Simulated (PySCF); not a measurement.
Gas-phase reaction: SiO₂ + SO₃ = SiS + 5 O

Computed with PySCF and rigid-rotor harmonic-oscillator thermochemistry at 1 bar. The comparison is the NASA 1993 polynomial table, which mixes measured and estimated data. After a fit of one offset per element over all species, the range-separated, M06-2X, PBE0/def2-QZVP and CCSD(T)/def2-TZVPP enthalpies, where run, lie to one side of the table for SiO₂ (+35 kJ/mol): a fault of the table's entry, another state or a shared error of the levels is possible; this was not checked at source. † marks an energy on the PBE0/def2-TZVP geometry and frequencies; other levels use their own. 6-31G* has spherical d functions here. Open shells (unrestricted): O (multiplicity 3, electronic degeneracy 9); the rest are closed-shell singlets. Spin-orbit splitting is ignored; it lowers the true energy and changes the entropy of O. B3LYP is the form with VWN-RPA correlation. The harmonic model lacks anharmonicity and excited electronic states, which grow with temperature; levels with a mode under 35 cm⁻¹ are left out. The table's entry may be an old estimate for SiO₂, SiS (not checked at source).

log10 K (1 bar standard state):

```json
[
 {"T (K)": "500", "table": "-185.9", "B3LYP/6-31G*": "-157.3", "B3LYP/def2-TZVP†": "-177.1", "BLYP/def2-TZVP†": "-189.5"},
 {"T (K)": "1200", "table": "-60.0", "B3LYP/6-31G*": "-48.3", "B3LYP/def2-TZVP†": "-56.4", "BLYP/def2-TZVP†": "-61.6"},
 {"T (K)": "1600", "table": "-37.5", "B3LYP/6-31G*": "-28.9", "B3LYP/def2-TZVP†": "-34.8", "BLYP/def2-TZVP†": "-38.7"},
 {"T (K)": "1800", "table": "-30.0", "B3LYP/6-31G*": "-22.3", "B3LYP/def2-TZVP†": "-27.6", "BLYP/def2-TZVP†": "-31.1"},
 {"T (K)": "2000", "table": "-24.0", "B3LYP/6-31G*": "-17.1", "B3LYP/def2-TZVP†": "-21.9", "BLYP/def2-TZVP†": "-25.0"}
]
```
Ten kJ in ΔG° is worth 1.04 decades in K at 500 K and 0.26 at 2000 K.
